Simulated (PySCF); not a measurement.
Gas-phase reaction: InCH3 + 4 CH2 = InH3 + C5H8 (cyclic)

Energies from PySCF, thermal terms from the rigid-rotor harmonic-oscillator model, ideal gas at 1 bar. † marks an energy on the PBE0/def2-TZVP geometry and frequencies. Open shells (unrestricted): CH2 (multiplicity 3); the rest are closed-shell singlets. In: scalar-relativistic def2 core potential, no spin-orbit coupling. InCH3, InH3: computed as isolated molecules; such fragments, hydroxides, amides, oligomers or adducts are transient or little studied in the gas.

LDA/def2-TZVP† gives ΔH°(298 K) = -1781 kJ.

Task: What do BLYP/def2-TZVP†, ωB97X-V/def2-TZVP†, HF/def2-TZVP† give?

Result: BLYP/def2-TZVP†: -1405 kJ; ωB97X-V/def2-TZVP†: -1546 kJ; HF/def2-TZVP†: -932 kJ. For scale, ΔH°(298 K) is -1781 kJ at this level, -1511 kJ at ωB97M-V/def2-TZVP†, and runs from -2122 to -932 kJ over the 16 levels computed.
